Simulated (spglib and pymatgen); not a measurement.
## Ca₂MnP₂H₄O₁₀: a form to analyse

Input:

```cif
data_H4Ca2MnO10P2
_chemical_formula_sum 'Ca2 Mn1 H4 P2 O10'
_space_group_name_H-M_alt 'P 1'
_space_group_IT_number 1
_cell_length_a 5.57282
_cell_length_b 5.84821
_cell_length_c 6.64024
_cell_angle_alpha 90.147
_cell_angle_beta 102.476
_cell_angle_gamma 108.801
loop_
_space_group_symop_operation_xyz
  'x, y, z'
loop_
_atom_site_label
_atom_site_type_symbol
_atom_site_fract_x
_atom_site_fract_y
_atom_site_fract_z
_atom_site_occupancy
Ca1 Ca 0.33510 0.60290 0.23370 1
Ca2 Ca 0.66490 0.39710 0.76630 1
Mn1 Mn 0.00000 0.00000 0.00000 1
H1 H 0.81090 0.07090 0.56330 1
H2 H 0.18910 0.92910 0.43670 1
H3 H 0.08070 0.28400 0.65750 1
H4 H 0.91930 0.71600 0.34250 1
P1 P 0.35170 0.75300 0.76710 1
P2 P 0.64830 0.24700 0.23290 1
O1 O 0.93180 0.15770 0.69780 1
O2 O 0.06820 0.84230 0.30220 1
O3 O 0.39660 0.24610 0.07080 1
O4 O 0.60340 0.75390 0.92920 1
O5 O 0.87690 0.30690 0.11750 1
O6 O 0.12310 0.69310 0.88250 1
O7 O 0.61700 0.00460 0.32980 1
O8 O 0.38300 0.99540 0.67020 1
O9 O 0.69760 0.45850 0.39840 1
O10 O 0.30240 0.54150 0.60160 1
```

### Question
Reduce this cell to its standard setting and name the space group.

### Answer
Triclinic, point group -1, Pearson symbol aP19; the primitive cell holds 19 atoms. Sites, in one of the equivalent choices of origin:

Space group P-1 (No. 2); a = 5.5728 Å, b = 5.8482 Å, c = 6.6402 Å, α = 90.15°, β = 102.48°, γ = 108.80°

```json
[
 {"atom": "Ca", "site": "2i", "symmetry": "1", "x": "0.3351", "y": "0.6029", "z": "0.2337"},
 {"atom": "Mn", "site": "1a", "symmetry": "-1", "x": "0.0000", "y": "0.0000", "z": "0.0000"},
 {"atom": "H", "site": "2i", "symmetry": "1", "x": "0.8109", "y": "0.0709", "z": "0.5633"},
 {"atom": "H", "site": "2i", "symmetry": "1", "x": "0.0807", "y": "0.2840", "z": "0.6575"},
 {"atom": "P", "site": "2i", "symmetry": "1", "x": "0.6483", "y": "0.2470", "z": "0.2329"},
 {"atom": "O", "site": "2i", "symmetry": "1", "x": "0.0682", "y": "0.8423", "z": "0.3022"},
 {"atom": "O", "site": "2i", "symmetry": "1", "x": "0.3966", "y": "0.2461", "z": "0.0708"},
 {"atom": "O", "site": "2i", "symmetry": "1", "x": "0.8769", "y": "0.3069", "z": "0.1175"},
 {"atom": "O", "site": "2i", "symmetry": "1", "x": "0.6170", "y": "0.0046", "z": "0.3298"},
 {"atom": "O", "site": "2i", "symmetry": "1", "x": "0.3024", "y": "0.5415", "z": "0.6016"}
]
```

The structure is the DFT-relaxed one (GGA, GGA+U or r2SCAN) of Materials Project entry mp-23718. By spglib and pymatgen, symprec 0.01 Å.
